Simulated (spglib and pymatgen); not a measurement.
Simulated powder pattern, Fe Kα, λ = 1.93735 Å (kinematic, ideal powder, no thermal factors, no anomalous dispersion; the 14 strongest lines at most, above 1 %, up to 2θ = 90°):

```json
[
 {"2θ (°)": "19.52", "I/Imax (%)": "14"},
 {"2θ (°)": "27.75", "I/Imax (%)": "22"},
 {"2θ (°)": "34.16", "I/Imax (%)": "8.7"},
 {"2θ (°)": "39.64", "I/Imax (%)": "100"},
 {"2θ (°)": "44.56", "I/Imax (%)": "44"},
 {"2θ (°)": "49.08", "I/Imax (%)": "10"},
 {"2θ (°)": "53.31", "I/Imax (%)": "29"},
 {"2θ (°)": "57.31", "I/Imax (%)": "14"},
 {"2θ (°)": "61.15", "I/Imax (%)": "1.9"},
 {"2θ (°)": "64.85", "I/Imax (%)": "29"},
 {"2θ (°)": "71.94", "I/Imax (%)": "52"},
 {"2θ (°)": "75.37", "I/Imax (%)": "22"},
 {"2θ (°)": "82.09", "I/Imax (%)": "5.0"},
 {"2θ (°)": "85.41", "I/Imax (%)": "8.7"}
]
```

Q: Which structure gives this pattern?
A. La(P3Ru)4, Im-3 (No. 204), a = b = c = 8.0797 Å, α = β = γ = 90.00°
B. La(Sb3Ru)4, Im-3 (No. 204), a = b = c = 9.3372 Å, α = β = γ = 90.00°
C. La5Al2Ru3, I2₁3 (No. 199), a = b = c = 9.9747 Å, α = β = γ = 90.00°

A: A, La(P3Ru)4, Im-3 (No. 204), a = b = c = 8.0797 Å, α = β = γ = 90.00°

Other candidates: La5Al2Ru3, DFT-relaxed, Materials Project mp-1185199; La(Sb3Ru)4, DFT-relaxed, Materials Project mp-1188603.

Coordinates from mp-15727 of the Materials Project (computed, not measured). By spglib and pymatgen, symprec 0.01 Å.
